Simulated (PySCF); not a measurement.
Gas-phase reaction: 2 NO2 + N2 ⇌ 4 NO

Computed with PySCF and rigid-rotor harmonic-oscillator thermochemistry at 1 bar. 'Table' is the NASA 1993 thermochemical table (part measured, part estimated). † marks an energy on the PBE0/def2-TZVP geometry and frequencies; other levels use their own. MP2 freezes the core. Open shells (unrestricted): NO2 (multiplicity 2), NO (multiplicity 2); the rest are closed-shell singlets. Spin-orbit splitting is ignored; it lowers the true energy and changes the entropy of NO. MP2 isn't extrapolated to the basis-set limit.

| level | ΔH°(298 K), kJ |
|---|---|
| table | 296.7 |
| HF/def2-TZVP† | 40.4 |
| M06-2X/def2-TZVP† | (withheld) |
| MP2/def2-SVP† | 344.6 |
| PBE/def2-SVP | (withheld) |
| PBE0/def2-TZVP | (withheld) |

**Question.** What belongs in the gaps?

**Answer.** 
- M06-2X/def2-TZVP†, ΔH°(298 K), kJ: 279.4
- PBE/def2-SVP, ΔH°(298 K), kJ: 396.8
- PBE0/def2-TZVP, ΔH°(298 K), kJ: 325.3
